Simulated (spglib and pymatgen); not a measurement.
## Si$_{2}$Ru in Cmce

Space group Cmce (No. 64); a = 10.142 Å, b = 8.073 Å, c = 8.177 Å, α = 90.00°, β = 90.00°, γ = 90.00°

| atom | site | symmetry | x | y | z |
|---|---|---|---|---|---|
| Si | 16g | 1 | 0.1276 | 0.2772 | 0.0561 |
| Si | 16g | 1 | 0.1269 | 0.0508 | 0.2752 |
| Ru | 8d | 2.. | 0.2150 | 0.0000 | 0.0000 |
| Ru | 8f | m.. | 0.0000 | 0.3113 | 0.3173 |

**Question.** List all atoms of the conventional cell.

**Answer.** 48 atoms, in fractional coordinates:

| atom | x | y | z |
|---|---|---|---|
| Si | 0.1276 | 0.2228 | 0.5561 |
| Si | 0.1276 | 0.2772 | 0.0561 |
| Si | 0.1276 | 0.7228 | 0.9439 |
| Si | 0.1276 | 0.7772 | 0.4439 |
| Si | 0.3724 | 0.2228 | 0.9439 |
| Si | 0.3724 | 0.2772 | 0.4439 |
| Si | 0.3724 | 0.7228 | 0.5561 |
| Si | 0.3724 | 0.7772 | 0.0561 |
| Si | 0.6276 | 0.2228 | 0.9439 |
| Si | 0.6276 | 0.2772 | 0.4439 |
| Si | 0.6276 | 0.7228 | 0.5561 |
| Si | 0.6276 | 0.7772 | 0.0561 |
| Si | 0.8724 | 0.2228 | 0.5561 |
| Si | 0.8724 | 0.2772 | 0.0561 |
| Si | 0.8724 | 0.7228 | 0.9439 |
| Si | 0.8724 | 0.7772 | 0.4439 |
| Si | 0.1269 | 0.0508 | 0.2752 |
| Si | 0.1269 | 0.4492 | 0.7752 |
| Si | 0.1269 | 0.5508 | 0.2248 |
| Si | 0.1269 | 0.9492 | 0.7248 |
| Si | 0.3731 | 0.0508 | 0.2248 |
| Si | 0.3731 | 0.4492 | 0.7248 |
| Si | 0.3731 | 0.5508 | 0.2752 |
| Si | 0.3731 | 0.9492 | 0.7752 |
| Si | 0.6269 | 0.0508 | 0.2248 |
| Si | 0.6269 | 0.4492 | 0.7248 |
| Si | 0.6269 | 0.5508 | 0.2752 |
| Si | 0.6269 | 0.9492 | 0.7752 |
| Si | 0.8731 | 0.0508 | 0.2752 |
| Si | 0.8731 | 0.4492 | 0.7752 |
| Si | 0.8731 | 0.5508 | 0.2248 |
| Si | 0.8731 | 0.9492 | 0.7248 |
| Ru | 0.2150 | 0.0000 | 0.0000 |
| Ru | 0.2150 | 0.5000 | 0.5000 |
| Ru | 0.2850 | 0.0000 | 0.5000 |
| Ru | 0.2850 | 0.5000 | 0.0000 |
| Ru | 0.7150 | 0.0000 | 0.5000 |
| Ru | 0.7150 | 0.5000 | 0.0000 |
| Ru | 0.7850 | 0.0000 | 0.0000 |
| Ru | 0.7850 | 0.5000 | 0.5000 |
| Ru | 0.0000 | 0.1887 | 0.8173 |
| Ru | 0.0000 | 0.3113 | 0.3173 |
| Ru | 0.0000 | 0.6887 | 0.6827 |
| Ru | 0.0000 | 0.8113 | 0.1827 |
| Ru | 0.5000 | 0.1887 | 0.6827 |
| Ru | 0.5000 | 0.3113 | 0.1827 |
| Ru | 0.5000 | 0.6887 | 0.8173 |
| Ru | 0.5000 | 0.8113 | 0.3173 |

The structure is the DFT-relaxed one (GGA, GGA+U or r2SCAN) of Materials Project entry mp-569815. By spglib and pymatgen, symprec 0.01 Å.
